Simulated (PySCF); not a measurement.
Gas-phase reaction: 2 Cu + 2 HCO → 2 CuH + O₂ + 2 C

Energies from PySCF (xtb for GFN2), thermal terms from the rigid-rotor harmonic-oscillator model, ideal gas at 1 bar. † marks an energy on the PBE0/def2-TZVP geometry and frequencies; other levels use their own. CCSD(T) freezes the core. 6-31G* has spherical d functions here. Open shells (unrestricted): Cu (multiplicity 2), HCO (multiplicity 2), O₂ (multiplicity 3), C (multiplicity 3); the rest are closed-shell singlets. GFN2 has no spin-polarisation term. Spin-orbit splitting is ignored; it lowers the true energy and changes the entropy of C. B3LYP is the form with VWN-RPA correlation. Cu: all electrons, no relativistic terms. CCSD(T) isn't extrapolated to the basis-set limit. Warning, large T1 diagnostic: CuH (CCSD(T)/def2-SVP†).

| level | ΔH°(298 K), kJ |
|---|---|
| B3LYP/6-31G* | 1249 |
| B3LYP/def2-TZVP† | ? |
| CCSD(T)/def2-SVP† | 1245 |
| GFN2-xTB | 1039 |
| M06-2X/def2-TZVP† | ? |
| PBE/def2-SVP | ? |
| PBE/def2-TZVP† | ? |
| PBE0/def2-SVP† | 1295 |
| LDA/def2-TZVP† | 1400 |
| ωB97M-V/def2-TZVP† | 1260 |

Problem. Complete the blanks.

Solution. 
- B3LYP/def2-TZVP†, ΔH°(298 K), kJ: 1280
- M06-2X/def2-TZVP†, ΔH°(298 K), kJ: 1338
- PBE/def2-SVP, ΔH°(298 K), kJ: 1281
- PBE/def2-TZVP†, ΔH°(298 K), kJ: 1307
